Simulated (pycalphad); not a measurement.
**Effect of Ti content in Ta-Ti**

Source of the numbers: pycalphad with the COST 507 light-alloy database (1999); pressure 1 atm. The data set is of 1999 and partly superseded. Phase fractions are per mole of atoms. Diffusion is slow at the low end, where real alloys seldom reach equilibrium.

```
alloy             liquidus (K)  first solid  solidus (K)  phases at 650 K
----------------  ------------  -----------  -----------  ---------------
Ta-0.32Ti (at.%)          3285       BCC_A2         3277      BCC_A2 1.00
Ta-0.48Ti (at.%)          3283       BCC_A2         3271      BCC_A2 1.00
Ta-0.64Ti (at.%)          3280       BCC_A2         3264      BCC_A2 1.00
Ta-0.96Ti (at.%)          3275       BCC_A2         3252      BCC_A2 1.00
Ta-1.92Ti (at.%)          3260       BCC_A2         3216      BCC_A2 1.00
```

BCC_A2 is bcc.
